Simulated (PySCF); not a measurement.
Gas-phase reaction: C4H8 (isobutene) = C2H6 + C2H2 (acetylene)

Computed with PySCF and rigid-rotor harmonic-oscillator thermochemistry at 1 bar. Table values come from the NASA 1993 polynomials. † marks an energy on the PBE0/def2-TZVP geometry and frequencies; other levels use their own. 6-31G* has spherical d functions here. All species are closed-shell singlets. B3LYP is the form with VWN-RPA correlation. The harmonic model lacks anharmonicity and excited electronic states, which grow with temperature; levels with a mode under 35 cm⁻¹ are left out. Internal rotation in C4H8 (isobutene), C2H6 is treated as a harmonic vibration of one conformer, which makes the entropy rough.

log10 K (1 bar standard state):

```json
[
 {"T (K)": "500", "table": "-9.7", "B3LYP/6-31G*": "-11.0", "B3LYP/def2-TZVP†": "-8.8", "BLYP/def2-TZVP†": "-7.3"},
 {"T (K)": "600", "table": "-6.8", "B3LYP/6-31G*": "-7.9", "B3LYP/def2-TZVP†": "-6.1", "BLYP/def2-TZVP†": "-4.8"},
 {"T (K)": "1200", "table": "0.2", "B3LYP/6-31G*": "-0.3", "B3LYP/def2-TZVP†": "0.6", "BLYP/def2-TZVP†": "1.2"},
 {"T (K)": "1600", "table": "2.0", "B3LYP/6-31G*": "1.6", "B3LYP/def2-TZVP†": "2.2", "BLYP/def2-TZVP†": "2.6"},
 {"T (K)": "2500", "table": "3.8", "B3LYP/6-31G*": "3.5", "B3LYP/def2-TZVP†": "3.8", "BLYP/def2-TZVP†": "4.1"}
]
```
Ten kJ in ΔG° is worth 1.04 decades in K at 500 K and 0.21 at 2500 K.
